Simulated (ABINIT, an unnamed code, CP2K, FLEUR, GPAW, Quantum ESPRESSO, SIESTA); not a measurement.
## One structure in several programs: Li2Cu3Ge (P1, 6 atoms in the cell)

Self-consistent single point.

```
Li2Cu3Ge
1.0
    2.48373     1.43398     3.94919
   -2.48373     1.43398     3.94919
    0.00000    -2.86796     3.94919
Li Cu Ge
2 3 1
Cartesian
  0.03327  -0.01592   7.45341
  0.01894  -0.01075   4.42363
 -1.26377   0.69314   1.99893
 -0.07818  -1.41198   1.95943
  1.32376   0.76270   1.97602
 -0.03401  -0.01719  -0.04007
```

All programs got the same cell, k-point mesh and kind of occupations (in the unnamed code's words: kpoints.mp_grid.grid = 4 4 4; scf.occupations.method = gaussian; scf.occupations.width = 0.0073 Ry); potentials, basis and cutoffs are each program's usual ones.

| code | model | pressure (GPa) | largest force (eV/Å) | k-points | cutoff |
|---|---|---|---|---|---|
| GPAW | LDA (Perdew-Wang 92), GPAW PAW datasets LDA (gpaw-data 1.0.1) | -4.50 | 1.275 | 36 | 800 eV |
| CP2K | LDA (Pade form), GPW, DZVP-MOLOPT-SR-GTH basis, GTH-PADE potentials (GTH_POTENTIALS) | -3.70 | 1.284 | 36 | grid 600 Ry |
| FLEUR | LDA (Perdew-Zunger), all-electron FLAPW (FLEUR), scalar-relativistic valence | – | 1.272 | 36 | Kmax 3.9 1/bohr |
| unnamed code | LDA (PW92), PAW files made with PBE | -4.96 | 1.226 | 36 | 30.9 Ry |
| Quantum ESPRESSO | LDA (PZ), GBRV 1.5 ultrasoft (LDA) pseudopotentials | -5.36 | 1.248 | 36 | 50 Ry |
| SIESTA | LDA PW92, numerical atomic orbitals DZP, PseudoDojo LDA standard norm-conserving potentials (rewritten from UPF to PSML) | -5.26 | 1.369 | 44 | grid 400 Ry |
| ABINIT | LDA (PW92), PAW (JTH v2.0 LDA PAW) | -5.04 | 1.244 | 36 | 30 Ha |

Size of the force on each atom (eV/Å): Sizes of forces hide their directions.

| code | Li1 | Li2 | Cu3 | Cu4 | Cu5 | Ge6 |
|---|---|---|---|---|---|---|
| GPAW | 0.101 | 0.074 | 0.568 | 0.475 | 1.275 | 0.933 |
| CP2K | 0.105 | 0.070 | 0.573 | 0.487 | 1.284 | 0.907 |
| FLEUR | 0.092 | 0.071 | 0.564 | 0.469 | 1.272 | 0.921 |
| unnamed code | 0.095 | 0.072 | 0.546 | 0.460 | 1.226 | 0.898 |
| Quantum ESPRESSO | 0.097 | 0.072 | 0.557 | 0.469 | 1.248 | 0.908 |
| SIESTA | 0.133 | 0.089 | 0.623 | 0.474 | 1.369 | 1.182 |
| ABINIT | 0.097 | 0.072 | 0.555 | 0.466 | 1.244 | 0.910 |

A dash marks a value that a program does not give, or that is left out as unsure.

The spread over the programs that give each value: pressure within 1.66 GPa; largest force within 0.143 eV/Å.

The starting cell comes from a database of computed structures (which also holds hypothetical and non-ambient phases and stackings), without a prior relaxation at this level. Its atoms were displaced at random from the sites of space group no. 166. On the unnamed code's run: Spin polarisation is off. In the base run, with a pressure of about -5 GPa the cell is away from its equilibrium volume at this level. In the base run, forces exceed 1 eV/Å.

Q: Why do the programs differ, and what cannot be compared?

A: Differences of this kind can come from the potentials, where these differ, and from what each basis and cutoff leave unconverged. The valence holds different numbers of electrons (GPAW 39, CP2K 43, FLEUR 49, the unnamed code 77, Quantum ESPRESSO 77, SIESTA 77, ABINIT 77). The zero of total energies and Fermi levels follows the potentials and each program's conventions, so they are not compared here. CP2K and SIESTA use small atom-centred bases, whose incompleteness enters pressures, forces and empty levels differently from a plane-wave cutoff. FLEUR treats all electrons, but the usual bases taken here (sphere radii, linearisation, local orbitals, empty states) were not tested for convergence, so the values are no reference for the others. The unnamed code's pressure is given at a fixed set of plane waves, as the other plane-wave codes print theirs; with its correction for the finite basis it is -4.91 GPa. The unnamed code's smearing width was typed in Ry to four decimals, so it matches the others to a few per cent. The same LDA comes in different parametrisations, which differ slightly. The programs reduce the same mesh by symmetry to different extents, which changes the work and not the result. In the pressure, CP2K (by 1.31) lies more than 1 GPa from the median of the plane-wave programs. In the force vectors, SIESTA (by 0.274) lies more than 0.08 eV/Å from the median of the plane-wave programs.

Keys are those of the unnamed code.
